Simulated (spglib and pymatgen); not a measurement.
**PrPOsO: one structure**

A powder of PrPOsO is tetragonal.

Simulated powder pattern, Fe Kα, λ = 1.93735 Å (kinematic, ideal powder, no thermal factors, no anomalous dispersion; the 18 strongest lines at most, above 1 %, up to 2θ = 90°):

| 2θ (°) | I/Imax (%) |
|---|---|
| 13.32 | 65 |
| 26.82 | 37 |
| 30.67 | 28 |
| 38.79 | 59 |
| 40.72 | 34 |
| 41.66 | 100 |
| 48.21 | 70 |
| 56.77 | 52 |
| 57.87 | 3.9 |
| 58.59 | 7.7 |
| 63.87 | 15 |
| 65.91 | 7.2 |
| 69.90 | 52 |
| 70.89 | 25 |
| 72.19 | 29 |
| 84.17 | 6.6 |
| 84.49 | 18 |
| 88.19 | 5.8 |

Q: Assign Miller indices and find the cell.

A: Centring P, a = b = 4.0753 Å, c = 8.3524 Å, α = β = γ = 90.00°. Lines: 13.32° (001), 26.82° (002), 30.67° (101), 38.79° (102), 40.72° (003), 41.66° (111), 48.21° (112), 56.77° (200), 57.87° (113), 58.59° (201), 63.87° (202), 65.91° (211), 69.90° (114), 70.89° (212)+(005), 72.19° (203), 84.17° (115), 84.49° (220), 88.19° (006). The structure behind the pattern has space group P4/nmm, origin choice 1 (No. 129); the lines alone need not fix it.

Coordinates from mp-1080083 of the Materials Project (computed, not measured). (spglib and pymatgen; tolerance 0.01 Å.)
